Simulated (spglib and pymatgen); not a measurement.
# NaLiSi$_{2}$H$_{4}$O$_{7}$ in C2/c

Space group C2/c (No. 15); a = 14.5648 Å, b = 8.4190 Å, c = 5.1256 Å, α = γ = 90.00°, β = 96.68°

```tsv
atom	site	symmetry	x	y	z
Na	4e	2	0.0000	0.1461	0.7500
Li	4e	2	0.0000	0.4902	0.2500
Si	8f	1	0.1867	0.4028	0.0536
H	8f	1	0.1518	0.1005	0.4751
H	8f	1	0.0832	0.1953	0.2701
O	8f	1	0.0772	0.3708	0.0116
O	8f	1	0.2792	0.0454	0.6376
O	4c	-1	0.2500	0.2500	0.0000
O	8f	1	0.0866	0.1088	0.4009
```

Question: Decompose the zone-centre vibrations into irreducible representations and say which are IR or Raman active.

Answer: Point group 2/m, 30 atoms in the primitive cell, 90 modes. Γ = 20Ag + 22Bg + 23Au + 25Bu. Acoustic: Au + 2Bu. IR active: 22Au + 23Bu. Raman active: 20Ag + 22Bg. Silent: none. (Labels as in phonopy's character tables, standard setting.)

The structure is the DFT-relaxed one (GGA, GGA+U or r2SCAN) of Materials Project entry mp-1192726. Analysis: spglib and pymatgen, 0.01 Å.
